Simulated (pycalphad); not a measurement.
Effect of Ti content in Al-Ti

Source of the numbers: pycalphad with the COST 507 light-alloy database (1999); pressure 1 atm. The data set is of 1999 and partly superseded. Phase fractions are per mole of atoms.

| alloy | liquidus (°C) | first solid | solidus (°C) | phases at 427 °C |
|---|---|---|---|---|
| Al-8.42Ti (at.%) | 1238 | AL3M_D022 | 665 | fcc 0.67, AL3M_D022 0.33 |
| Al-12.63Ti (at.%) | 1295 | AL3M_D022 | 665 | AL3M_D022 0.50, fcc 0.50 |
| Al-16.84Ti (at.%) | 1333 | AL3M_D022 | 665 | AL3M_D022 0.67, fcc 0.33 |
| Al-25.26Ti (at.%) | 1371 | AL3M_D022 | 1265 | AL3M_D022 0.97, AL2TI 0.03 |

Database names, with the compositions (at.%) that they take in these runs: AL3M_D022: Al 74 Ti 25; AL2TI: Al 67 Ti 33.
